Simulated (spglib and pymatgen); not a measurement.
The cell below is in an arbitrary setting: basis, origin, orientation and order of atoms are not standard.

```
CELL_PARAMETERS angstrom
      5.41903    -3.42288     7.91768
      4.98857     2.40865     8.54892
      0.46751    -3.44483     4.74395
ATOMIC_POSITIONS crystal
  Ba 0.40143 0.61968 0.80146
  Ba 0.40143 0.11968 0.30146
  Mn 0.40143 0.86968 0.05146
  Mo 0.40143 0.36968 0.55146
  O  0.93065 0.60507 0.78685
  O  0.40143 0.13429 0.78685
  O  0.87222 0.13429 0.31607
  O  0.93065 0.60507 0.25764
  O  0.40143 0.60507 0.31607
  O  0.87222 0.13429 0.84528
```

### Question
Find the space group, the conventional cell and the occupied Wyckoff positions.

### Answer
Cubic, point group m-3m, Pearson symbol cF40; the primitive cell holds 10 atoms. Sites, in one of the equivalent choices of origin:

Space group Fm-3m (No. 225); a = 8.318 Å, b = 8.318 Å, c = 8.318 Å, α = 90.00°, β = 90.00°, γ = 90.00°

```csv
atom,site,symmetry,x,y,z
Ba,8c,-43m,0.2500,0.2500,0.2500
Mn,4a,m-3m,0.0000,0.0000,0.0000
Mo,4b,m-3m,0.5000,0.5000,0.5000
O,24e,4m.m,0.0000,0.0000,0.2646
```

Coordinates from mp-20399 of the Materials Project (computed, not measured). (spglib and pymatgen; tolerance 0.01 Å.)
